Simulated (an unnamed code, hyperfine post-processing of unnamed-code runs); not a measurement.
# Fermi-contact shifts in NaCrF4, part 2 of 2

How far does Cr shift the 23Na and 19F resonances of NaCrF4 at 320 K?

DFT, r2SCAN, plane-wave PAW, default files, collinear spin, scalar-relativistic.

So far. Step 2 (The ferromagnetic state): Spin density in the bc plane at fractional x = 0.169, with atoms of Cr and F within 0.2 Å of it.

## (3) Spin flips

Above the ordering point the moments are not free: their couplings set the Weiss constant, which scales every shift. Reversing one ion measures these couplings, and shows at once how much of each shift that ion sends.

input.yaml

```yaml
crystal:
  lattice:
    - [7.862, 0.0, 0.0]
    - [0.0, 5.328, 0.0]
    - [-1.4955134662, 0.0, 7.2534319789]
  atoms:
    - { symbol: Cr, position: [0.1692264956, 0.2426922332, 0.798178635], spin: -2.4 }
    - { symbol: Cr, position: [0.8307735044, 0.7426922332, 0.701821365], spin: 2.4 }
    - { symbol: Cr, position: [0.8307735044, 0.7573077668, 0.201821365], spin: 2.4 }
    - { symbol: Cr, position: [0.1692264956, 0.2573077668, 0.298178635], spin: 2.4 }
    - { symbol: Na, position: [0.3631009213, 0.7172627156, 0.6112455432] }
    - { symbol: Na, position: [0.6368990787, 0.2172627156, 0.8887544568] }
    - { symbol: Na, position: [0.6368990787, 0.2827372844, 0.3887544568] }
    - { symbol: Na, position: [0.3631009213, 0.7827372844, 0.1112455432] }
    - { symbol: F, position: [0.3691910339, 0.044566011, 0.8132844028] }
    - { symbol: F, position: [0.6308089661, 0.544566011, 0.6867155972] }
    - { symbol: F, position: [0.6308089661, 0.955433989, 0.1867155972] }
    - { symbol: F, position: [0.3691910339, 0.455433989, 0.3132844028] }
    - { symbol: F, position: [0.1685855865, 0.3579878638, 0.5491233888] }
    - { symbol: F, position: [0.8314144135, 0.8579878638, 0.9508766112] }
    - { symbol: F, position: [0.8314144135, 0.6420121362, 0.4508766112] }
    - { symbol: F, position: [0.1685855865, 0.1420121362, 0.0491233888] }
    - { symbol: F, position: [0.3090146706, 0.5181831066, 0.8753056368] }
    - { symbol: F, position: [0.6909853294, 0.0181831066, 0.6246943632] }
    - { symbol: F, position: [0.6909853294, 0.4818168934, 0.1246943632] }
    - { symbol: F, position: [0.3090146706, 0.9818168934, 0.3753056368] }
    - { symbol: F, position: [0.0390883336, 0.9398883345, 0.7060355869] }
    - { symbol: F, position: [0.9609116664, 0.4398883345, 0.7939644131] }
    - { symbol: F, position: [0.9609116664, 0.0601116655, 0.2939644131] }
    - { symbol: F, position: [0.0390883336, 0.5601116655, 0.2060355869] }
magnetization:
  spin_polarized: true
kpoints:
  mp_grid: { grid: [3, 4, 3] }
scf:
  lower_state_search: "off"
  occupations: { method: fermi_dirac, width: 0.02 }
hamiltonian:
  xc: r2scan
output:
  efg:
    contact_densities: true
    quadrupole_moments_barn: { Cr: -0.15, Na: 0.104 }
  forces: false
```

Command:

```bash
$ dft run input.yaml --threads 4 --pin off --max-ram 16384MiB --backend cpu --events-out ev --progress --plain --runs-dir out
```

Log:

```text
[a pick of lines, long numbers rounded; other set-up, energy and force rows are left out]
[...]
atom   1  Cr V_zz =    +3.209455   η = 0.1037   by run symmetry: allowed   C_q = -11.6406 MHz
[...]
atom   2  Cr V_zz =    +3.174562   η = 0.0972   by run symmetry: allowed   C_q = -11.5141 MHz
[...]
atom   3  Cr V_zz =    +3.189948   η = 0.0915   by run symmetry: allowed   C_q = -11.5699 MHz
[...]
atom   4  Cr V_zz =    +3.225897   η = 0.1016   by run symmetry: allowed   C_q = -11.7003 MHz
[...]
atom   5  Na V_zz =    -0.839218   η = 0.8331   by run symmetry: allowed   C_q = -2.1104 MHz
[...]
atom   6  Na V_zz =    -0.839157   η = 0.8318   by run symmetry: allowed   C_q = -2.1102 MHz
[...]
atom   7  Na V_zz =    -0.839542   η = 0.8319   by run symmetry: allowed   C_q = -2.1112 MHz
[...]
atom   8  Na V_zz =    -0.839685   η = 0.8330   by run symmetry: allowed   C_q = -2.1116 MHz
[...]
atom   9  F  V_zz =    +8.903244   η = 0.0875   by run symmetry: allowed
[...]
atom  10  F  V_zz =    +8.886684   η = 0.0915   by run symmetry: allowed
[...]
atom  11  F  V_zz =    +8.877482   η = 0.0920   by run symmetry: allowed
[...]
atom  12  F  V_zz =    +8.893608   η = 0.0880   by run symmetry: allowed
[...]
atom  13  F  V_zz =   +11.606025   η = 0.3035   by run symmetry: allowed
[...]
atom  14  F  V_zz =   +11.608647   η = 0.3299   by run symmetry: allowed
[...]
atom  15  F  V_zz =   +11.604133   η = 0.3284   by run symmetry: allowed
[...]
atom  16  F  V_zz =   +11.603145   η = 0.3022   by run symmetry: allowed
[...]
atom  21  F  V_zz =   +11.441199   η = 0.2643   by run symmetry: allowed
[...]
atom  22  F  V_zz =   +11.445882   η = 0.2641   by run symmetry: allowed
[...]
atom  23  F  V_zz =   +11.520001   η = 0.2860   by run symmetry: allowed
[...]
atom  24  F  V_zz =   +11.516555   η = 0.2864   by run symmetry: allowed
[...]
```

Elapsed: 74 s, on 4 threads of AMD EPYC 9R14 (Zen 4), shared host; peak memory 2.6 GiB.

The parallel state has -32469.6307 eV at zero smearing. Each flip reverses one ion with all its periodic images. It gives an energy and, by half the change of the contact field, the share of that set of ions in each shift at 320 K (ppm; atoms of one site can get unlike shares):

| atom reversed | energy (eV) | change (meV) | Na | F(1) | F(2) | F(3) | F(4) |
| --- | --- | --- | --- | --- | --- | --- | --- |
| Cr1 | -32469.6444 | -13.6 | 1.6 / 239 / 240 / 424 | 37 / 60 / 88 / 1420 | 12 / 47 / 445 / 501 | 12 / 34 / 58 / 1740 | -2.1 / 38 / 1100 / 1200 |

In mean-field theory Θ = ΔE (S + 1) / (6 S k_B): Θ = -44 K. Couplings between an ion and its own images are missing, but in this cell they lie beyond the nearest magnetic neighbours. Θ = 0 is used for the shifts.

## (4) Other levels of theory

Spin transfer to the ligands hangs on how far the functional delocalises the open shell, so other levels show how much the fields depend on it.

Contact fields (T) with all moments parallel; times on 4 threads of AMD EPYC 9R14 (Zen 4), shared host. Each level takes the cutoff that its files ask for.

| level | moment (μB) | time | Na | F(1) | F(2) | F(3) | F(4) |
| --- | --- | --- | --- | --- | --- | --- | --- |
| r2SCAN | 12.00 | 41 s | 0.259 | 0.459 | 0.288 | 0.527 | 0.667 |
| PBEsol +U Cr 2.5 eV | 12.00 | 19 s | 0.275 | -0.175 | -0.883 | -0.171 | -0.576 |
| PBEsol | 12.00 | 14 s | 0.333 | 0.0250 | -0.270 | 0.0298 | -0.115 |

## (5) Scaling to the paramagnet

The shift is δ = B · g μB (S + 1) / (3 k_B (T − Θ)) with g = 2; at 320 K and Θ = 0 K one tesla gives 3499 ppm. The anisotropy is a sum over point dipoles on the Cr ions, scaled alike; on atoms bound to Cr, spin in their own p shell adds an anisotropy that this leaves out.

| site | nucleus | δ_iso (ppm) | with the calculated Θ | reduced anisotropy (ppm) | asymmetry |
| --- | --- | --- | --- | --- | --- |
| Na | 23Na | 905 | 796 | -381 | 0.89 |
| F(1) | 19F | 1610 | 1410 | 3040 | 0.03 |
| F(2) | 19F | 1010 | 885 | 4470 | 0.21 |
| F(3) | 19F | 1840 | 1620 | 2890 | 0.04 |
| F(4) | 19F | 2330 | 2050 | 4270 | 0.18 |

The reduced anisotropy is δ_zz − δ_iso, with zz the principal value farthest from δ_iso. The Weiss constant adds its own doubt: exchange couplings from semilocal functionals can miss even their sign, and a Θ lower by 100 K would lower every shift by 24 %.

19F MAS at 2.35 T (94.2 MHz), 40 kHz, 320 K; contact and dipolar shift alone, no orbital or quadrupolar part; the isotropic lines and the strongest sidebands, 30 of 67 lines. NMR lines, with heights relative to the strongest:

| position (ppm) | label | intensity |
| --- | --- | --- |
| -1117.2 | F(2) -5 | 47 |
| -692.5 | F(2) -4 | 68 |
| -267.8 | F(2) -3 | 51 |
| -93.8 | F(1) -4 | 26 |
| 156.9 | F(2) -2 | 39 |
| 211.4 | F(4) -5 | 40 |
| 330.9 | F(1) -3 | 86 |
| 569.4 | F(3) -3 | 78 |
| 636.1 | F(4) -4 | 72 |
| 755.6 | F(1) -2 | 90 |
| 994.1 | F(3) -2 | 100 |
| 1006.3 | F(2) centre | 25 |
| 1060.8 | F(4) -3 | 58 |
| 1180.4 | F(1) -1 | 53 |
| 1418.8 | F(3) -1 | 57 |
| 1431.0 | F(2) +1 | 27 |
| 1485.5 | F(4) -2 | 43 |
| 1605.1 | F(1) centre | 19 |
| 1843.5 | F(3) centre | 25 |
| 2029.8 | F(1) +1 | 33 |
| 2268.2 | F(3) +1 | 31 |
| 2334.9 | F(4) centre | 25 |
| 2454.5 | F(1) +2 | 38 |
| 2692.9 | F(3) +2 | 38 |
| 2759.6 | F(4) +1 | 27 |
| 3184.3 | F(4) +2 | 23 |
| 3303.9 | F(1) +4 | 36 |
| 3542.3 | F(3) +4 | 38 |
| 3728.6 | F(1) +5 | 27 |
| 3967.0 | F(3) +5 | 25 |

## (6) Results

- spin of Cr: 1.50
- Weiss constant, mean field (rough, not used): -44 K
- 23Na contact shift at 320 K, Θ = 0 K: 905 ppm
- 19F contact shift at 320 K, Θ = 0 K: 1610, 1010, 1840, 2330 ppm

**Reading.** At 320 K the Cr moments shift 23Na on Na by 905 ppm, 19F on F(1) by 1610 ppm, 19F on F(2) by 1010 ppm, 19F on F(3) by 1840 ppm and 19F on F(4) by 2330 ppm, scaled with a pure Curie law. No measured Weiss constant is at hand, and the one from single flips is too rough to scale with, so the shifts are given for a pure Curie law; each 30 K of Θ would move them by about 9 %. The calculated Θ of -44 K would multiply them by 0.88. Over the levels shown that keep the moment, the field at Na runs from 0.259 T (r2SCAN) to 0.333 T (PBEsol); among the sites in the table it changes sign at F(1), F(2), F(3) and F(4). On F(1), F(2), F(3) and F(4) the levels differ even in sign, so neither size nor sign of that shift is settled. 1 further run of this session (trial settings, or flips that did not finish) is not shown. All this holds only well above the ordering temperature and the strongest exchange, neither of which is computed. The orbital (chemical) shift and the pseudocontact shift from g anisotropy are not included. For anions bound to the magnetic ion the point-dipole anisotropy lacks the spin in their own p orbitals, and their lines are broad and relax fast. On F(1), F(2), F(3) and F(4) total and valence fields differ by over a quarter of the total (by up to 1.7 times the total); that core part hangs on the functional and on the program's treatment of the cores, and where it exceeds the total neither size nor sign of the shift is settled. The dipole sum is for a spherical crystallite; bulk susceptibility, which broadens real lines, and quadrupolar couplings are left out.

[Logs are printed without paths, hosts, clocks, repeated set-up lines and the standing remarks that a program may print on its own settings, such as how far it seeks lower states.]

[Hosts, paths, dates, database ids (printed as entryN), source tags and the programs' standing remarks are cut or masked in the printed files.]
